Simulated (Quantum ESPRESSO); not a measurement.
Cs2LiTlCl6, space group Fm-3m (No. 225):

```
Cs2LiTlCl6
1.0
    0.00000     5.30104     5.30104
    5.30104     0.00000     5.30104
    5.30104     5.30104     0.00000
Cs Li Tl Cl
2 1 1 6
Direct
  0.75000   0.75000   0.75000
  0.25000   0.25000   0.25000
  0.50000   0.50000   0.50000
  0.00000   0.00000   0.00000
  0.75092   0.24908   0.24908
  0.24908   0.75092   0.75092
  0.24908   0.75092   0.24908
  0.75092   0.24908   0.75092
  0.24908   0.24908   0.75092
  0.75092   0.75092   0.24908
```
Geometry: a computed entry of the Materials Project; it was not checked against measured cells. It is Cs2LiTlCl6 in Fm-3m; whether this form has been observed was not checked. Stability against distortions was not tested.

| site | Wyckoff letter | site symmetry |
|---|---|---|
| Cs | c | -43m |
| Li | b | m-3m |
| Tl | a | m-3m |
| Cl | e | 4mm |

Cores are frozen. Against all-electron runs on small test molecules, this scheme's |Vzz| missed by −3 to −9 % on Cl.

Q: Where does symmetry force the field gradient to vanish or to be axial, and what does a PBE PAW density (pw.x of a modified build of Quantum ESPRESSO, JTH datasets) with the all-electron reconstruction of Petrilli and co-workers give?

A: 
```json
[
 {"site": "Cs", "by symmetry": "vanishes (cubic site)", "Vzz (a.u.)": "0", "η_Q": "–"},
 {"site": "Li", "by symmetry": "vanishes (cubic site)", "Vzz (a.u.)": "0", "η_Q": "–"},
 {"site": "Tl", "by symmetry": "vanishes (cubic site)", "Vzz (a.u.)": "0", "η_Q": "–"},
 {"site": "Cl", "by symmetry": "axial, η = 0 (an axis of order 3 or more)", "Vzz (a.u.)": "1.589", "η_Q": "0.00"}
]
```
